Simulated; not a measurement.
# Sc2NF2 monolayer: phonons and vibrational spectra, part 2 of 3

Task: relax Sc2NF2 monolayer, then find its harmonic phonons.

DFT LDA, scalar-relativistic, plane waves, PAW.

So far. Step 2 (Rough relaxation): The program solves this slab on a cell height of its own, 33.2 Å, in place of the one typed.

### Step 4. Relaxing to small forces for the phonons

Phonons need a cell at rest on their own settings, so the relaxation is repeated with tight tolerances on forces and stress, using the mesh and the filling of the phonon run that follows.

The input, input.yaml:

```yaml
crystal:
  lattice:
    - [3.1201585127, 0.0, 0.0]
    - [-1.5600792564, 2.7021365358, 0.0]
    - [0.0, 0.0, 33.2]
  atoms:
    - { symbol: "N", position: [0.0, 0.0, 0.3012048193] }
    - { symbol: Sc, position: [0.3333333333, 0.6666666667, 0.3376209043] }
    - { symbol: Sc, position: [0.6666666667, 0.3333333333, 0.2647887342] }
    - { symbol: F, position: [0.6666666667, 0.3333333333, 0.3726043856] }
    - { symbol: F, position: [0.3333333333, 0.6666666667, 0.229805253] }
  periodic: [true, true, false]
kpoints:
  mp_grid: { grid: [18, 18, 1] }
hamiltonian:
  xc: lda
scf:
  occupations: { method: methfessel_paxton, width: 0.15 }
output:
  forces: true
  stress: true
  eigenvalues: true
  write_density: true
  write_potential: true
  elf: true
  volumetric_format: npy
relax:
  adjacent_minimum: "off"
  f_tol: 0.001
  max_steps: 60
  cell: { stress_2d_tol: 0.002 }
```

Run with:

```console
dft run input.yaml --threads 8 --pin off --max-ram 14336MiB --backend cpu --events-out ev --progress --plain --runs-dir out
```

Numbers of over 12 decimals in the logs are rounded to 6 here.

What it wrote:

```text
[...]
Crystal: 5 atoms, lattice volume = 279.912 Å³
Basis set: ecut = 420 eV, 5427 PW (Γ)
Bands: 26, of which v1, the nominal top of the filled ones, is band 21 counted from 1 (20 counted from 0)
Symmetry: 12 space group operations
[...]
k-points: 37 of 324
[...]
cell:  # Å, volume = 279.9569 Å³
    - [3.120407, 2.8869762312772096e-11, 0]
    - [-1.560204, 2.702352, 0]
    - [0, 0, 33.2]
  atoms:
    - { symbol: N, position: [0, 0, 0.30120481928] }
    - { symbol: Sc, position: [0.333333, 0.666667, 0.337610] }
    - { symbol: Sc, position: [0.666667, 0.333333, 0.264799] }
    - { symbol: F, position: [0.666667, 0.333333, 0.372587] }
    - { symbol: F, position: [0.333333, 0.666667, 0.229822] }
[key lines of the parts left out:]
SCF converged after 7 iterations
Free energy (F): -6148.946053 eV
Fermi energy:    -3.980020 eV
P = ½ c Tr σ = 0.0020 N/m
```

The job ended after 13 s (8 threads of Arm Neoverse V1, shared host; peak memory 0.9 GiB).

Little changed from the start: no atom moved by 0.005 Å and no cell edge by 0.1 %.

ELF in the ac plane at fractional y = 0.333, with atoms of Sc and F within 0.2 Å of it. It is the smooth field of the valence electrons, not physical close to the nuclei.

Ten even steps from '0' (0.00) to '9' (0.66), each cell a mean:
```
0000000000000000
0000000000000000
0000000000000000
0000000000000000
0000000000000000
0000000000000000
0000000000000000
0000000000000000
0000000000000000
0000000000000000
0000000000000000
0000000000000000
0000000000000000
0000000000000000
3100025899999986
2122223567777753
5677664322222234
1244312799768984
4677652112232112
0111100000000000
0000000000000000
0000000000000000
0000000000000000
0000000000000000
```
Columns run along a (3.1 Å), rows up along c (33.2 Å). Atoms in or near the plane, at fractional coordinates: Sc at (0.67, 0.26), F at (0.67, 0.37).

Valence density in the ac plane at fractional y = 0.333, with atoms of Sc and F within 0.2 Å of it. It is the smooth field of the valence electrons, not physical close to the nuclei.

Values in units of 1e0 e/Å³, 24 rows by 16 columns, each cell a mean:
```
0.0 0.0 0.0 0.0 0.0 0.0 0.0 0.0 0.0 0.0 0.0 0.0 0.0 0.0 0.0 0.0
0.0 0.0 0.0 0.0 0.0 0.0 0.0 0.0 0.0 0.0 0.0 0.0 0.0 0.0 0.0 0.0
0.0 0.0 0.0 0.0 0.0 0.0 0.0 0.0 0.0 0.0 0.0 0.0 0.0 0.0 0.0 0.0
0.0 0.0 0.0 0.0 0.0 0.0 0.0 0.0 0.0 0.0 0.0 0.0 0.0 0.0 0.0 0.0
0.0 0.0 0.0 0.0 0.0 0.0 0.0 0.0 0.0 0.0 0.0 0.0 0.0 0.0 0.0 0.0
0.0 0.0 0.0 0.0 0.0 0.0 0.0 0.0 0.0 0.0 0.0 0.0 0.0 0.0 0.0 0.0
0.0 0.0 0.0 0.0 0.0 0.0 0.0 0.0 0.0 0.0 0.0 0.0 0.0 0.0 0.0 0.0
0.0 0.0 0.0 0.0 0.0 0.0 0.0 0.0 0.0 0.0 0.0 0.0 0.0 0.0 0.0 0.0
0.0 0.0 0.0 0.0 0.0 0.0 0.0 0.0 0.0 0.0 0.0 0.0 0.0 0.0 0.0 0.0
0.0 0.0 0.0 0.0 0.0 0.0 0.0 0.0 0.0 0.0 0.0 0.0 0.0 0.0 0.0 0.0
0.0 0.0 0.0 0.0 0.0 0.0 0.0 0.0 0.0 0.0 0.0 0.0 0.0 0.0 0.0 0.0
0.0 0.0 0.0 0.0 0.0 0.0 0.0 0.0 0.0 0.0 0.0 0.0 0.0 0.0 0.0 0.0
0.0 0.0 0.0 0.0 0.0 0.0 0.0 0.0 0.0 0.0 0.0 0.0 0.0 0.0 0.0 0.0
0.0 0.0 0.0 0.0 0.0 0.0 0.0 0.0 0.0 0.0 0.0 0.0 0.0 0.0 0.0 0.0
0.1 0.0 0.0 0.0 0.0 0.1 0.2 0.4 1.0 2.3 3.7 3.9 2.8 1.4 0.5 0.2
0.3 0.3 0.4 0.4 0.3 0.3 0.3 0.5 1.0 2.2 3.4 3.6 2.6 1.3 0.6 0.3
0.4 0.5 0.5 0.5 0.5 0.4 0.3 0.2 0.2 0.2 0.2 0.2 0.2 0.2 0.2 0.3
0.3 0.2 0.2 0.2 0.2 0.3 0.4 1.1 2.7 4.4 5.4 5.5 4.8 3.2 1.6 0.6
0.2 0.2 0.3 0.3 0.3 0.2 0.2 0.2 0.2 0.3 0.4 0.5 0.4 0.2 0.2 0.1
0.0 0.0 0.0 0.0 0.0 0.0 0.0 0.0 0.0 0.0 0.0 0.0 0.0 0.0 0.0 0.0
0.0 0.0 0.0 0.0 0.0 0.0 0.0 0.0 0.0 0.0 0.0 0.0 0.0 0.0 0.0 0.0
0.0 0.0 0.0 0.0 0.0 0.0 0.0 0.0 0.0 0.0 0.0 0.0 0.0 0.0 0.0 0.0
0.0 0.0 0.0 0.0 0.0 0.0 0.0 0.0 0.0 0.0 0.0 0.0 0.0 0.0 0.0 0.0
0.0 0.0 0.0 0.0 0.0 0.0 0.0 0.0 0.0 0.0 0.0 0.0 0.0 0.0 0.0 0.0
```
Columns run along a (3.1 Å), rows up along c (33.2 Å). Atoms in or near the plane, at fractional coordinates: Sc at (0.67, 0.26), F at (0.67, 0.37).

Electrostatic potential energy in the ac plane at fractional y = 0.333, with atoms of Sc and F within 0.2 Å of it. With pseudopotentials it is smooth inside the atoms' cores, unlike the true potential.

Ten even steps from '_' (-26 eV) to '@' (0 eV), each cell a mean:
```
@@@@@@@@@@@@@@@@@@@@@@@@@@@@@@@@
@@@@@@@@@@@@@@@@@@@@@@@@@@@@@@@@
@@@@@@@@@@@@@@@@@@@@@@@@@@@@@@@@
@@@@@@@@@@@@@@@@@@@@@@@@@@@@@@@@
@@@@@@@@@@@@@@@@@@@@@@@@@@@@@@@@
@@@@@@@@@@@@@@@@@@@@@@@@@@@@@@@@
@@@@@@@@@@@@@@@@@@@@@@@@@@@@@@@@
@@@@@@@@@@@@@@@@@@@@@@@@@@@@@@@@
@@@@@@@@@@@@@@@@@@@@@@@@@@@@@@@@
@@@@@@@@@@@@@@@@@@@@@@@@@@@@@@@@
@@@@@@@@@@@@@@@@@@@@@@@@@@@@@@@@
@@@@@@@@@@@@@@@@@@@@@@@@@@@@@@@@
@@@@@@@@@@@@@@@@@@@@@@@@@@@@@@@@
@@@@@@@@@@@@@@@@@@@@@@@@@@@@@@@@
@@@@@@@@@@@@@@%%**++====++++##@@
**++======++****++==========**##
##********##########****########
++####%%##**--..______________::
%%%%%%%%%%%%%%##****++++****##%%
@@@@@@@@@@@@@@@@@@@@@@@@@@@@@@@@
@@@@@@@@@@@@@@@@@@@@@@@@@@@@@@@@
@@@@@@@@@@@@@@@@@@@@@@@@@@@@@@@@
@@@@@@@@@@@@@@@@@@@@@@@@@@@@@@@@
@@@@@@@@@@@@@@@@@@@@@@@@@@@@@@@@
```
Columns run along a (3.1 Å; values clipped at the 3rd and 97th percentile), rows up along c (33.2 Å). Atoms in or near the plane, at fractional coordinates: Sc at (0.67, 0.26), F at (0.67, 0.37).

The largest force component left is 0.13 meV/Å, within the tolerances set.

### Step 5. Modes at Γ

The zone centre comes first: it holds the modes that light can see, as far as symmetry allows. No field response is asked, since the mesh shows no gap.

The input, input.yaml:

```yaml
crystal:
  lattice:
    - [3.1204070706, 0.0, 0.0]
    - [-1.5602035353, 2.7023517933, 0.0]
    - [0.0, 0.0, 33.2]
  atoms:
    - { symbol: "N", position: [0.0, 0.0, 0.3012048193] }
    - { symbol: Sc, position: [0.3333333333, 0.6666666667, 0.3376102695] }
    - { symbol: Sc, position: [0.6666666667, 0.3333333333, 0.264799369] }
    - { symbol: F, position: [0.6666666667, 0.3333333333, 0.3725874263] }
    - { symbol: F, position: [0.3333333333, 0.6666666667, 0.2298222123] }
  periodic: [true, true, false]
kpoints:
  mp_grid: { grid: [18, 18, 1] }
hamiltonian:
  xc: lda
scf:
  occupations: { method: methfessel_paxton, width: 0.15 }
output:
  eigenvalues: true
phonons:
  method: dfpt
```

What it wrote:

```text
Warning: crystal.symmetry: narrowed to the stabiliser of the run's FFT grids — unitary ops 12 → 6. A phonons.method: dfpt run fills in the rows of the dynamical matrix that it does not solve by its symmetry operations, which is exact only for operations that map its FFT grids onto themselves: filled in by any other, the frequencies could depend on the order in which like atoms are typed, or, by more than the grids' own error, on where the crystal sits among the grids' points. Excluded: 6 operations. The run can therefore solve more perturbations, solve them on more k-points, or both, and cost more. [rest of the remark cut]
[...]
Crystal: 5 atoms, lattice volume = 279.957 Å³
Basis set: ecut = 420 eV, 5427 PW (Γ), exchange–correlation on 48×48×450 points (8 copies of the dense FFT grid, shifted against one another)
Bands: 26, of which v1, the nominal top of the filled ones, is band 21 counted from 1 (20 counted from 0)
Symmetry: 12 space group operations
k-points: 91 of 324 (irreducible under 2 space group operations, time reversal used)
[...]
SCF iter   1: F=—  HF=-6148.989061 eV  |F-HF|=—  |Δ(HF+E_count)|=         —  Δρ=8.21e-3  dr2=1.81e-1  ethr=1.77e-3  ⟨swp⟩=9.0  Hψ=15111  notcnv=0
[...]
SCF iter  10: F=-6148.945855 eV  HF=-6148.945855 eV  |F-HF|=3.64e-11  |Δ(HF+E_count)|=   1.46e-9  S|Δr|=    0.00e0  Δρ=6.89e-8  dr2=8.66e-12  ethr=1.00e-12  ⟨swp⟩=20.6  Hψ=19229  notcnv=0
SCF 1 converged in 10 iterations: F = -6148.945855 eV  dr2 = 8.66e-12
[...]
DFPT response loops at Γ: preconditioner auto → none (partly filled bands, converged f_vac=0.779); β = 0.50; Broyden in place of MSR1
SCF converged after 10 iterations
[...]
Free energy (F): -6148.945855 eV
[...]
Internal energy: -6148.944593 eV  (E = F + TS)
E sigma→0 (E₀):  -6148.945540 eV
Entropy (-TS):   -0.001262 eV (-0.252 meV/atom)
Fermi energy:    -3.980082 eV
[...]
--- Band table (eV; the first three rows and the last of 91) ---
  k-point 0: bands = [... 17 lower, -8.5565, -7.5656, -7.5656, -3.0139, -3.0139, -2.8628, -1.7810 (-1.7810°), -1.6555, ... 1 higher]
  k-point 1: bands = [... 17 lower, -8.5322, -7.6615, -7.5861, -3.0990, -2.9575, -2.8468, -1.7225 (-1.7225°), -1.6633, ... 1 higher]
  k-point 2: bands = [... 17 lower, -8.4765, -7.9111, -7.6402, -3.3427, -2.7951, -2.7664, -1.6871 (-1.6871°), -1.5983, ... 1 higher]
  k-point 90: bands = [... 17 lower, -9.0627, -8.5431, -8.3725, -3.4829, -2.8682, -1.4361, -1.2410, -0.9954, ... 1 higher]
  ° read free of the cell's end (the report's vacuum.weakly_bound_levels)
--- Phonons (Γ-DFPT): 10 representative perturbations + reference, on 91 of 324 k-points (Σ response iterations 53) ---
  ASR residual: 8.977e-5 → 0.000e0 eV/Å²; symmetrization residual: 1.467e-5 eV/Å²
  The last average, over the group as it would stand without the narrowing to the FFT grids, took up to 1.145e-6 eV/Å² of the zone centre's force constants
  ASR residual per site (eV/Å²): 5.42e-5 3.43e-5 3.59e-5 8.98e-5 8.84e-5
  Γ frequencies (cm⁻¹): 0.00 0.00 0.00 182.33 182.33 276.42 310.13 310.13 310.96 310.96 449.82 515.92 549.68 549.68 591.44
  non-analytic LO–TO correction: not included (Born effective charges unavailable; polar crystals: no LO–TO splitting at Γ)
```

Run time: 2.2 min. Hardware: 8 threads; peak memory 2.5 GiB.

Reading the cycles: dr2 is the Hartree energy of the density residual (eV), the measure of convergence; HF is the Harris–Foulkes estimate of the energy, which meets the free energy F at convergence.

Numbers from this step:

| Quantity | Value |
| --- | --- |
| sum-rule residual before enforcement | 8.98e-5 eV/Å² |
| point group | -3m |
| highest optical mode at the zone centre (no LO-TO term) | 591.4 cm⁻¹ |
| lowest optical zone-centre mode | 182.3 cm⁻¹ |

Patterns of degenerate modes are one choice out of their space. Modes at Γ, with each element's share of the kinetic energy:

| mode | frequency (cm⁻¹) | symmetry | N % | Sc % | F % |
| --- | --- | --- | --- | --- | --- |
| 1 | 0.0 | acoustic | 10 | 63 | 27 |
| 2 | 0.0 | acoustic | 10 | 63 | 27 |
| 3 | 0.0 | acoustic | 10 | 63 | 27 |
| 4 | 182.3 | Eg | 0 | 54 | 46 |
| 5 | 182.3 | Eg | 0 | 54 | 46 |
| 6 | 276.4 | A1g | 0 | 41 | 59 |
| 7 | 310.1 | Eu | 3 | 24 | 73 |
| 8 | 310.1 | Eu | 3 | 24 | 73 |
| 9 | 311.0 | Eg | 0 | 46 | 54 |
| 10 | 311.0 | Eg | 0 | 46 | 54 |
| 11 | 449.8 | A2u | 18 | 14 | 68 |
| 12 | 515.9 | A1g | 0 | 59 | 41 |
| 13 | 549.7 | Eu | 87 | 13 | 0 |
| 14 | 549.7 | Eu | 87 | 13 | 0 |
| 15 | 591.4 | A2u | 72 | 23 | 5 |

Displacements in mode 5 (182.3 cm⁻¹), the largest set to 1:
```
N1   0.00  0.00  0.00
Sc2  0.06 -0.70  0.00
Sc3 -0.06  0.70  0.00
F4   0.08 -1.00  0.00
F5  -0.08  1.00  0.00
```

Displacements in mode 15 (591.4 cm⁻¹), the largest set to 1:
```
N1   0.00  0.00  1.00
Sc2  0.00  0.00 -0.22
Sc3  0.00  0.00 -0.22
F4   0.00  0.00  0.16
F5   0.00  0.00  0.16
```

Before it was imposed, the acoustic sum rule was missed by 9.0e-5 eV/Å². Small misses are needed for a sound result but don't prove that mesh and cutoff are converged. The lowest optical mode is real, 182 cm⁻¹.

[end of part 2 of 3]

[Logs are printed without paths, hosts, clocks, repeated set-up lines and the standing remarks that a program may print on its own settings, such as how far it seeks lower states.]

[Hosts, paths, dates, database ids (printed as entryN), source tags and the programs' standing remarks are cut or masked in the printed files.]
